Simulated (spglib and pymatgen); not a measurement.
# NaCoO2: one structure

NaCoO$_{2}$: hexagonal, a = 2.8772 Å, b = 2.8772 Å, c = 10.3899 Å, α = 90.00°, β = 90.00°, γ = 120.00°.

### Question
Compute d for (-2 3 1) and (132) and their interplanar angle.

### Answer
d(-2 3 1) = 0.938 Å, d(132) = 0.685 Å, angle between normals 54.5°; both lie in the zone [3 5 -9].

### Question
Give the spacings of the planes (-1 2 1) and (1 -2 1) and the angle between them.

### Answer
d(-1 2 1) = 1.425 Å, d(1 -2 1) = 1.425 Å, angle between normals 164.2°; both lie in the zone [210].

### Question
Give the spacings of the planes (1 1 -1) and (121) and the angle between them.

### Answer
d(1 1 -1) = 1.425 Å, d(121) = 0.938 Å, angle between normals 17.0°; both lie in the zone [3 -2 1].

Structure: Materials Project mp-867515, relaxed with DFT. Worked out with spglib and pymatgen to 0.01 Å.
